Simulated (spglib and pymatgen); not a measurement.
## GdScGe: a form to analyse

A powder of GdScGe is tetragonal.

Simulated powder pattern, Co Kα, λ = 1.79026 Å (kinematic, ideal powder, no thermal factors, no anomalous dispersion; the 18 strongest lines at most, above 1 %, up to 2θ = 90°):

| 2θ (°) | I/Imax (%) |
|---|---|
| 13.12 | 28 |
| 31.50 | 66 |
| 34.63 | 93 |
| 37.18 | 89 |
| 40.10 | 31 |
| 41.57 | 100 |
| 44.08 | 69 |
| 49.79 | 75 |
| 60.11 | 23 |
| 65.76 | 30 |
| 66.81 | 51 |
| 67.51 | 26 |
| 73.07 | 24 |
| 83.04 | 20 |
| 83.45 | 17 |
| 84.95 | 17 |
| 88.39 | 27 |
| 89.45 | 19 |

Q: What lattice and cell parameters give these lines?

A: Centring I, a = 4.253 Å, b = 4.253 Å, c = 15.665 Å, α = 90.00°, β = 90.00°, γ = 90.00°. Lines: 13.12° (002), 31.50° (103), 34.63° (110), 37.18° (112), 40.10° (006), 41.57° (105), 44.08° (114), 49.79° (200), 60.11° (213), 65.76° (206), 66.81° (215), 67.51° (109), 73.07° (220), 83.04° (1 0 11), 83.45° (310), 84.95° (312), 88.39° (219), 89.45° (314). The structure behind the pattern has space group I4/mmm (No. 139); the lines alone need not fix it.

Structure: Materials Project mp-4796, relaxed with DFT. By spglib and pymatgen, symprec 0.01 Å.
